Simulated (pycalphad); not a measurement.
Computed with pycalphad from the COST 507 light-alloy database (1999), at 1 atm. No gas phase is included, though pure Al would boil below 3050 K. These are 1990s assessments: newer ones move some temperatures and phases. Kinetics are ignored, which matters at the lower temperatures.

Question: How does the equilibrium phase assembly of Al-89.87W (wt.%) change on cooling from 3050 K to 550 K?

Answer: 
```tsv
T (K)	phases above	phases below
1925.6	BCC_A2 + LIQUID	AL2W + BCC_A2
1602.6	AL2W + BCC_A2	AL7W3 + BCC_A2
1580.0	AL7W3 + BCC_A2	AL77W23 + BCC_A2
1571.0	AL77W23 + BCC_A2	AL4W + BCC_A2
```
Changes were sought between steps of 100 K, so a narrower field can be missed. At the top of the range, 3050 K, the alloy is not yet fully liquid: it holds LIQUID + BCC_A2.

Database names, with the compositions (at.%) that they take in these runs: AL2W: Al 67 W 33; AL4W: Al 80 W 20. BCC_A2 is bcc.
